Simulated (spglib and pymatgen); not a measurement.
## TaSe$_{2}$ structure problem

```yaml
crystal:
  lattice:
    - [3.47428, 0.00000, 0.00000]
    - [-1.73714, 3.00881, 0.00000]
    - [0.00000, 0.00000, 26.90101]
  atoms:
    - { symbol: Ta, position: [0.66667, 0.33333, 0.24876] }
    - { symbol: Ta, position: [0.66667, 0.33333, 0.75124] }
    - { symbol: Ta, position: [0.33333, 0.66667, 0.00000] }
    - { symbol: Ta, position: [0.66667, 0.33333, 0.50000] }
    - { symbol: Se, position: [0.00000, 0.00000, 0.31064] }
    - { symbol: Se, position: [0.00000, 0.00000, 0.68936] }
    - { symbol: Se, position: [0.33333, 0.66667, 0.43806] }
    - { symbol: Se, position: [0.33333, 0.66667, 0.56194] }
    - { symbol: Se, position: [0.00000, 0.00000, 0.18684] }
    - { symbol: Se, position: [0.00000, 0.00000, 0.81316] }
    - { symbol: Se, position: [0.66667, 0.33333, 0.93819] }
    - { symbol: Se, position: [0.66667, 0.33333, 0.06181] }
```

Problem. Convert this structure to an XYZ file.

Solution. 
```xyz
12
Lattice="3.4743 0.0000 0.0000 -1.7371 3.0088 0.0000 0.0000 0.0000 26.9010" Properties=species:S:1:pos:R:3 pbc="T T T"
Ta     1.7371     1.0029     6.6919
Ta     1.7371     1.0029    20.2091
Ta     0.0000     2.0059     0.0000
Ta     1.7371     1.0029    13.4505
Se     0.0000     0.0000     8.3565
Se     0.0000     0.0000    18.5445
Se     0.0000     2.0059    11.7843
Se     0.0000     2.0059    15.1168
Se     0.0000     0.0000     5.0262
Se     0.0000     0.0000    21.8748
Se     1.7371     1.0029    25.2383
Se     1.7371     1.0029     1.6628
```

The structure is the DFT-relaxed one (GGA, GGA+U or r2SCAN) of Materials Project entry mp-637232. (spglib and pymatgen; tolerance 0.01 Å.)
